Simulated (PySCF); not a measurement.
Gas-phase reaction: CuCl + 2 HF = CuH + HCl + F2

Method: PySCF energies plus ideal-gas RRHO corrections (1 bar). † marks an energy on the PBE0/def2-TZVP geometry and frequencies; other levels use their own. CCSD(T) freezes the core. 6-31G* has spherical d functions here. All species are closed-shell singlets. Cu: all electrons, no relativistic terms. CCSD(T) isn't extrapolated to the basis-set limit; its ΔH°(298 K) is 616.5 kJ in def2-SVP and 644.3 kJ in def2-TZVPP. The harmonic model lacks anharmonicity and excited electronic states, which grow with temperature; levels with a mode under 35 cm⁻¹ are left out. Warning, large T1 diagnostic: CuCl, CuH (CCSD(T)/def2-SVP†, CCSD(T)/def2-TZVPP†).

| level | ΔE electronic, kJ | ΔH°(298 K), kJ | ΔS°(298 K), J/K | ΔG°(2500 K), kJ |
|---|---|---|---|---|
| BLYP/def2-TZVP† | 585 | 568 | 0 | 566 |
| CCSD(T)/def2-SVP† | 634 | 616 | 0 | 615 |
| CCSD(T)/def2-TZVPP† | 661 | 644 | 0 | 643 |
| HF/6-31G* | 715 | 697 | 0 | 699 |
| HF/def2-TZVP† | 736 | 719 | 0 | 718 |
| M06-2X/def2-TZVP† | 690 | 673 | 0 | 672 |
| ωB97X-V/def2-TZVP† | 646 | 629 | 0 | 628 |
ΔH° is lowest at BLYP/def2-TZVP† and highest at HF/def2-TZVP†. No reference value is set beside these.
